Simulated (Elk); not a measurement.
# Does YAl3Fe carry moments in Elk?

Wanted: the moments of YAl3Fe and the energy gained by spin polarisation.

Method: LDA (Perdew-Wang); all-electron APW+lo, Dirac cores, scalar-relativistic bands, in Elk 11.2.3 (patched build).

### 1. Set-up

It takes space group I4mm (No. 107, tetragonal). Conventional cell: a = 4.148 Å, b = 4.148 Å, c = 10.117 Å, α = 90.00°, β = 90.00°, γ = 90.00°. Nearest to Y lie 4 Fe at 3.15 Å and 12 Al at 3.17 to 3.28 Å. Al has 6 Al at 2.46 to 2.93 Å and 2 Fe at 2.50 Å and 4 Y at 3.26 to 3.28 Å nearest. Nearest to Al lie 1 Fe at 2.34 Å and 4 Al at 2.46 Å and 4 Y at 3.17 Å. Nearest to Fe lie 5 Al at 2.34 to 2.50 Å and 4 Y at 3.15 Å. invented: LaGa3Cu (I4mm) with Al for Ga, Y for La, Fe for Cu. Farther neighbours are not listed.

Coordinates:

```cif
data_structure
_symmetry_space_group_name_H-M 'I4mm'
_symmetry_Int_Tables_number 107
_cell_length_a 4.1479
_cell_length_b 4.1479
_cell_length_c 10.1169
_cell_angle_alpha 90.000
_cell_angle_beta 90.000
_cell_angle_gamma 90.000
_cell_volume 174.06
loop_
_atom_site_label
_atom_site_type_symbol
_atom_site_symmetry_multiplicity
_atom_site_Wyckoff_symbol
_atom_site_fract_x
_atom_site_fract_y
_atom_site_fract_z
_atom_site_occupancy
Y1 Y 2 a 0.00000 0.00000 0.13360 1
Al1 Al 4 b 0.00000 0.50000 0.38270 1
Al2 Al 2 a 0.50000 0.50000 0.25150 1
Fe1 Fe 2 a 0.50000 0.50000 0.02040 1
```

The cell is a made-up one and need not be a known phase.

### 2. Order 1, typed as ferro +

Parallel moments need no larger cell; this start tests for a ferromagnetic state only.

The last three numbers of an atom's line are a seed field in its sphere. It points against the wanted moment and shrinks by the factor reducebf each loop.

Input file elk.in:

```
tasks
  0

xctype
  3

rgkmax
  7.0

nempty
  14

swidth
  0.003

reducebf
  0.5

epsengy
  1e-05

maxscl
  100

lmaxi
  3

spinpol
  .true.

sppath
  './'

avec
  -3.91915403247 3.91915403247 9.55904921032
  3.91915403247 -3.91915403247 9.55904921032
  3.91915403247 3.91915403247 -9.55904921032

atoms
  3
  'Y.in'
  1
  0.1336000000 0.1336000000 0.0000000000   0.000000 0.000000 0.000000
  'Al.in'
  3
  0.8827000000 0.3827000000 0.5000000000   0.000000 0.000000 0.000000
  0.3827000000 0.8827000000 0.5000000000   0.000000 0.000000 0.000000
  0.7515000000 0.7515000000 0.0000000000   0.000000 0.000000 0.000000
  'Fe.in'
  1
  0.5204000000 0.5204000000 0.0000000000   0.000000 0.000000 -0.210000

ngridk
  8 8 8
```

Run with:

```sh
OMP_NUM_THREADS=4 elk
```

Numbers of over 12 decimals in the logs are rounded to 6 here.

What it wrote:

```text
Warning(gndstate): core states of species 2 leak from the muffin-tin :   0.9260416100E-03

--- INFO.OUT ---
┌─────────────────────────┐
│ Elk code version 11.2.3 │
└─────────────────────────┘

All units are atomic (Hartree, Bohr, etc.)

┌─────────────────────────────────────────────────┐
│ Ground-state run starting from atomic densities │
└─────────────────────────────────────────────────┘

Lattice vectors :
  -3.919154032       3.919154032       9.559049210
   3.919154032      -3.919154032       9.559049210
   3.919154032       3.919154032      -9.559049210

Reciprocal lattice vectors :
 -0.2618046584E-16  0.8015996890      0.3286511644
  0.8015996890     -0.2618046584E-16  0.3286511644
  0.8015996890      0.8015996890      0.6407711823E-17

Unit cell volume      :    587.2991253
Brillouin zone volume :   0.4223575394

Muffin-tin inner radius fraction :   0.1000000000E-01

Nuclei treated as point charges

Species : 1 (Y)
 parameters loaded from : Y.in
 name : yttrium
 nuclear charge    :   -39.00000000
 electronic charge :    39.00000000
 atomic mass :    162065.4503
 muffin-tin radius :    2.600000000
 number of radial points in muffin-tin :    597
 inner part over the whole radius :   0.9871815862E-02
 number on inner part of muffin-tin    :    424
 approximate nuclear radius :   0.8135895711E-04
 number of mesh points to nuclear radius :    208
 atomic positions (lattice), magnetic fields (Cartesian) :
  1 :   0.00000000  0.00000000  0.00000000    0.00000000  0.00000000  0.00000000

Species : 2 (Al)
 parameters loaded from : Al.in
 name : aluminium
 nuclear charge    :   -13.00000000
 electronic charge :    13.00000000
 atomic mass :    49184.33496
 muffin-tin radius :    2.089135565
 number of radial points in muffin-tin :    397
 inner part over the whole radius :   0.9788015271E-02
 number on inner part of muffin-tin    :    276
 approximate nuclear radius :   0.5839653600E-04
 number of mesh points to nuclear radius :    123
 atomic positions (lattice), magnetic fields (Cartesian) :
  1 :   0.74910000  0.24910000  0.50000000    0.00000000  0.00000000  0.00000000
  2 :   0.24910000  0.74910000  0.50000000    0.00000000  0.00000000  0.00000000
  3 :   0.61790000  0.61790000  0.00000000    0.00000000  0.00000000  0.00000000

Species : 3 (Fe)
 parameters loaded from : Fe.in
 name : iron
 nuclear charge    :   -26.00000000
 electronic charge :    26.00000000
 atomic mass :    101799.2075
 muffin-tin radius :    2.279056980
 number of radial points in muffin-tin :    497
 inner part over the whole radius :   0.9891995175E-02
 number on inner part of muffin-tin    :    350
 approximate nuclear radius :   0.7160107270E-04
 number of mesh points to nuclear radius :    167
 atomic positions (lattice), magnetic fields (Cartesian) :
  1 :   0.38680000  0.38680000  0.00000000    0.00000000  0.00000000 -0.21000000

Total number of atoms per unit cell :    5
Total muffin-tin volume :    237.7878563
 ratio of muffin-tin to unit cell volume :   0.4048837229

Spin treatment :
 spin-polarised
 global magnetic field (Cartesian) :    0.000000000       0.000000000       0.000000000
 collinear magnetisation in z-direction

Number of Bravais lattice symmetries :   16
Number of crystal symmetries         :    8
Crystal has no inversion symmetry
Complex Hermitian eigensolver will be used

k-point grid :      8     8     8
k-point offset :    0.000000000       0.000000000       0.000000000
k-point set is reduced with full crystal symmetry group
Total number of k-points :      100

Muffin-tin radius times maximum |G+k| :    7.000000000
 using average radius
Maximum |G+k| for APW functions       :    3.140009336
Maximum (1/2)|G+k|²                   :    4.929829314
Maximum |G| for potential and density :    12.00000000
Constant for pseudocharge density :    8
 order of it for each species :   15  15  15
 order of it for pair densities of each species (exact exchange by exxq0 0: 15) :   13   8  10
Radial integration step length :    1

G-vector grid sizes :     45    45    45
Number of G-vectors :    17065

Maximum angular momentum used for
 APW functions            :    8
 outer part of muffin-tin :    6
 inner part of muffin-tin :    3

Total nuclear charge    :   -104.0000000
Total core charge       :    50.00000000
Total valence charge    :    54.00000000
Total excess charge     :    0.000000000
Total electronic charge :    104.0000000

Effective Wigner radius, rₛ :    1.104703683

Number of empty states         :     70
Total number of valence states :    196
Total number of core states    :     50

Third-order local-orbitals added for an l without core states : T
Total number of local-orbitals :     66

Exchange-correlation functional :      3     0     0
 Perdew-Wang/Ceperley-Alder, Phys. Rev. B 45, 13244 (1992)
 gradient requirement :    0
 local density approximation (LDA)

Smearing type :    3
 Fermi-Dirac
Smearing width :   0.3000000000E-02
Effective electronic temperature (K) :    947.3250744

Mixing type :    3
 Broyden mixing, J. Phys. A: Math. Gen. 17, L317 (1984)

Kohn-Sham potential initialised from atomic data

┌──────────────────────────────┐
│ Self-consistent loop started │
└──────────────────────────────┘

┌─────────────────┐
│ Loop number : 1 │
└─────────────────┘

Energies :
 Fermi                       :     0.175925
 sum of occupied eigenvalues :     -3124.8773845529
 electron kinetic            :      5508.1357383701
 core electron kinetic       :      5114.4753399842
 Coulomb                     :     -10672.664847405
 Coulomb potential           :     -8326.5182100093
 nuclear-nuclear             :     -716.65157823730
 electron-nuclear            :     -11601.869889954
 Hartree                     :      1645.8566207869
 Madelung                    :     -6509.4057424001
 xc potential                :     -306.43762706637
 xc effective B-field        :    -0.22130583232958E-01
 external B-field            :      0.000000
 exchange                    :     -204.94809963251
 correlation                 :     -8.817690
 electron entropic           :    -0.23773277377741E-02
 total energy                :     -5378.2972757525
 (external B-field energy excluded from total)

Density of states at Fermi energy :    78.56371479
 (states/Hartree/unit cell)

Estimated indirect band gap :   0.1352395008E-02
 from k-point 99 to k-point 7
Estimated direct band gap   :   0.2512388497E-02
 at k-point 7

Charges :
 core                        :    50.00000000
 valence                     :    54.00000000
 interstitial                :    7.993136012
 muffin-tins (core leakage)
  species : 1 (Y)
   atom 1                    :    36.36680230     (  0.4220206321E-05)
  species : 2 (Al)
[...]
atom 3                    :  -0.5045497887E-02
  species : 3 (Fe)
   atom 1                    :    1.066633122
 total in muffin-tins        :    1.024709532
 total moment                :   0.9451876265

┌─────────────────┐
│ Loop number : 2 │
└─────────────────┘

Energies :
 Fermi                       :     0.179302
 sum of occupied eigenvalues :     -3124.6642347809
 electron kinetic            :      5507.1363297570
 core electron kinetic       :      5114.6564079491
 Coulomb                     :     -10671.680795828
 Coulomb potential           :     -8328.3573249379
 nuclear-nuclear             :     -716.65157823730
 electron-nuclear            :     -11598.039911892
 Hartree                     :      1643.0106943008
 Madelung                    :     -6507.5021333593
 xc potential                :     -303.38108086864
 xc effective B-field        :    -0.26546329972791E-01
 external B-field            :      0.000000
 exchange                    :     -204.80287045493
 correlation                 :     -8.812247
 electron entropic           :    -0.25650819240566E-02
 total energy                :     -5378.1621481808
 (external B-field energy excluded from total)

Density of states at Fermi energy :    84.87942500
 (states/Hartree/unit cell)

Estimated indirect band gap :   0.1334538268E-03
 from k-point 1 to k-point 1
Estimated direct band gap   :   0.1334538268E-03
 at k-point 1

Charges :
 core                        :    50.00000000
 valence                     :    54.00000000
 interstitial                :    8.099693617
 muffin-tins (core leakage)
  species : 1 (Y)
   atom 1                    :    36.39295635     (  0.4205813820E-05)
  species : 2 (Al)
   atom 1                    :    11.05174179     (  0.9489100173E-03)
   atom 2                    :    11.05174179     (  0.9489100173E-03)
   atom 3                    :    11.20841066     (  0.9571671125E-03)
  species : 3 (Fe)
   atom 1                    :    26.19545579     ( -0.3566239636E-05)
 total in muffin-tins        :    95.90030638
 total calculated charge     :    103.9970125
 total charge                :    104.0000000
 error                       :   0.2987485907E-02

Moments :
 interstitial                :  -0.7656180733E-01
 muffin-tins
  species : 1 (Y)
   atom 1                    :  -0.1479169258E-01
  species : 2 (Al)
   atom 1                    :  -0.1268652898E-01
   atom 2                    :  -0.1268652898E-01
   atom 3                    :  -0.4887832427E-02
  species : 3 (Fe)
   atom 1                    :    1.180147204
 total in muffin-tins        :    1.135094621
 total moment                :    1.058532814

RMS change in Kohn-Sham potential (target) :   0.3213462362     (  0.1000000000E-05)
Absolute change in total energy (target)   :   0.1351275718     (  0.1000000000E-04)

[... loops 3 to 22 left out ...]

┌──────────────────┐
│ Loop number : 23 │
└──────────────────┘

Energies :
 Fermi                       :     0.270045
 sum of occupied eigenvalues :     -3119.2869928594
 electron kinetic            :      5501.4371925656
 core electron kinetic       :      5115.1054009035
 Coulomb                     :     -10666.981342863
 Coulomb potential           :     -8339.0979356949
 nuclear-nuclear             :     -716.65157823730
 electron-nuclear            :     -11577.786771104
 Hartree                     :      1627.4570064786
 Madelung                    :     -6497.4323750156
 xc potential                :     -281.58149833030
 xc effective B-field        :    -0.44751962843687E-01
 external B-field            :      0.000000
 exchange                    :     -203.96832580488
 correlation                 :     -8.779468
 electron entropic           :    -0.40449794857130E-02
 total energy                :     -5378.2959892490
 (external B-field energy excluded from total)

Density of states at Fermi energy :    140.1486052
 (states/Hartree/unit cell)

Estimated indirect band gap :   0.1156757556E-03
 from k-point 94 to k-point 44
Estimated direct band gap   :   0.1951456567E-02
 at k-point 46

Charges :
 core                        :    50.00000000
 valence                     :    54.00000000
 interstitial                :    8.821529644
 muffin-tins (core leakage)
  species : 1 (Y)
   atom 1                    :    36.79629792     (  0.3799234566E-05)
  species : 2 (Al)
   atom 1                    :    11.12984757     (  0.9054810005E-03)
   atom 2                    :    11.12984757     (  0.9054810005E-03)
   atom 3                    :    11.23594949     (  0.9260416177E-03)
  species : 3 (Fe)
   atom 1                    :    24.88652780     ( -0.3566239167E-05)
 total in muffin-tins        :    95.17847036
 total calculated charge     :    103.9971383
 total charge                :    104.0000000
 error                       :   0.2861745340E-02

Moments :
 interstitial                :   0.5939180683E-01
 muffin-tins
  species : 1 (Y)
   atom 1                    :  -0.1277834010E-01
  species : 2 (Al)
   atom 1                    :  -0.3002281383E-02
   atom 2                    :  -0.3002281383E-02
   atom 3                    :   0.3877534100E-02
  species : 3 (Fe)
   atom 1                    :    1.586388002
 total in muffin-tins        :    1.571482633
 total moment                :    1.630874440

RMS change in Kohn-Sham potential (target) :   0.1009734047E-06 (  0.1000000000E-05)
Absolute change in total energy (target)   :   0.2405049599E-06 (  0.1000000000E-04)

Convergence targets achieved

┌──────────────────┐
│ Loop number : 24 │
└──────────────────┘

Energies :
 Fermi                       :     0.270045
 sum of occupied eigenvalues :     -3119.2869893864
 electron kinetic            :      5501.4371906076
 core electron kinetic       :      5115.1054024349
 Coulomb                     :     -10666.981337083
 Coulomb potential           :     -8339.0979388502
 nuclear-nuclear             :     -716.65157823730
 electron-nuclear            :     -11577.786756617
 Hartree                     :      1627.4569977720
 Madelung                    :     -6497.4323676574
 xc potential                :     -281.58149037042
 xc effective B-field        :    -0.44750757307369E-01
 external B-field            :      0.000000
 exchange                    :     -203.96832460710
 correlation                 :     -8.779468
 electron entropic           :    -0.40449945692239E-02
 total energy                :     -5378.2959843299
 (external B-field energy excluded from total)

Density of states at Fermi energy :    140.1491452
 (states/Hartree/unit cell)

Estimated indirect band gap :   0.1156061297E-03
 from k-point 94 to k-point 44
Estimated direct band gap   :   0.1951704211E-02
 at k-point 46

Charges :
 core                        :    50.00000000
 valence                     :    54.00000000
 interstitial                :    8.821529519
 muffin-tins (core leakage)
  species : 1 (Y)
   atom 1                    :    36.79629788     (  0.3799233422E-05)
  species : 2 (Al)
   atom 1                    :    11.12984758     (  0.9054809687E-03)
   atom 2                    :    11.12984758     (  0.9054809687E-03)
   atom 3                    :    11.23594958     (  0.9260416100E-03)
  species : 3 (Fe)
   atom 1                    :    24.88652786     ( -0.3566239490E-05)
 total in muffin-tins        :    95.17847048
 total calculated charge     :    103.9971383
 total charge                :    104.0000000
 error                       :   0.2861745793E-02

Moments :
 interstitial                :   0.5939242873E-01
 muffin-tins
  species : 1 (Y)
   atom 1                    :  -0.1277855895E-01
  species : 2 (Al)
   atom 1                    :  -0.3002092019E-02
   atom 2                    :  -0.3002092019E-02
   atom 3                    :   0.3877919489E-02
  species : 3 (Fe)
   atom 1                    :    1.586367558
 total in muffin-tins        :    1.571462735
 total moment                :    1.630855163

┌──────────────────────────────┐
│ Self-consistent loop stopped │
└──────────────────────────────┘

Warning : core states of species 2 leak from the muffin-tin :   0.9260416100E-03

Wrote STATE.OUT
```

Wall time 7 min (4 threads of Arm Neoverse V2, shared host); peak memory 0.43 GiB; 28 min of CPU time.

Spin moment in the muffin-tin sphere by atom:

```tsv
atom	spin moment in the muffin-tin sphere (μB)
Y1	-0.01
Al2	0.00
Al3	0.00
Al4	0.00
Fe5	1.59
```

Numbers from this step:

```
density of states at the Fermi level : 5.150 states/eV/cell
moment between the spheres           : 0.05939 μB
magnetization                        : 1.631 μB
final state                          : ferromagnetic
```

After 24 cycles the largest moment stands at 1.59 μB.

(Part 1 of 2 ends here.)

[Logs and program files are shortened in this print: banners, set-up blocks, solver, clock and traceback lines can be left out without a mark of their own.]

[Logs are printed without paths, hosts, clocks, repeated set-up lines and the standing remarks that a program may print on its own settings, such as how far it seeks lower states.]

[Hosts, paths, dates, database ids (printed as entryN), source tags and the programs' standing remarks are cut or masked in the printed files.]

[Where a cell is said to come from a database of computed structures, the database is the Materials Project.]
